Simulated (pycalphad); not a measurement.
An equivalent pycalphad script:

```python
from pycalphad import Database, equilibrium, calculate, variables as v
import numpy as np
db = Database('COST507.tdb')
comps = ['CR', 'CU', 'VA']
phases = ['BCC_A2', 'FCC_A1', 'LIQUID']
eq = equilibrium(db, comps, phases, {v.X('CU'): 0.0855, v.T: np.arange(2350, 499, -50), v.P: 101325, v.N: 1}, output=['HM', 'SM'])
```

All values are pycalphad results on the COST 507 light-alloy database (1999) (1 atm), not direct measurements. The database dates from 1999; later assessments differ in places, in temperatures and in the compounds included. Amounts are mole fractions of atoms. Diffusion is slow at the low end, where real alloys seldom reach equilibrium.

Results at three of the temperatures:

```
T = 1650.00 K, P = 101325 Pa, N = 1 mol of atoms
G = -80893 J/mol, H = 44992 J/mol, S = 76.29 J/(mol K)  (SER reference)
chemical potentials (J/mol): Cr -79334, Cu -97569
phase             fraction      x(Cr)      x(Cu)
BCC_A2              0.9064     1.0000   3.09e-07
LIQUID              0.0936     0.0867     0.9133
```

```
T = 1350.00 K, P = 101325 Pa, N = 1 mol of atoms
G = -59252 J/mol, H = 32521 J/mol, S = 67.98 J/(mol K)  (SER reference)
chemical potentials (J/mol): Cr -58169, Cu -70840
phase             fraction      x(Cr)      x(Cu)
BCC_A2              0.9129     1.0000   1.47e-08
LIQUID              0.0871     0.0183     0.9817
```

```
T = 1250.00 K, P = 101325 Pa, N = 1 mol of atoms
G = -52679 J/mol, H = 27698 J/mol, S = 64.30 J/(mol K)  (SER reference)
chemical potentials (J/mol): Cr -51669, Cu -63491
phase             fraction      x(Cr)      x(Cu)
BCC_A2              0.9142     1.0000   3.46e-09
FCC_A1              0.0858     0.0041     0.9959
```

Changes of the phase set, refined by bisection:

| T (K) | phases above | phases below |
|---|---|---|
| 2060.8 | LIQUID | BCC_A2 + LIQUID |
| 1347.9 | BCC_A2 + LIQUID | BCC_A2 + FCC_A1 |

FCC_A1 is fcc; BCC_A2 is bcc.
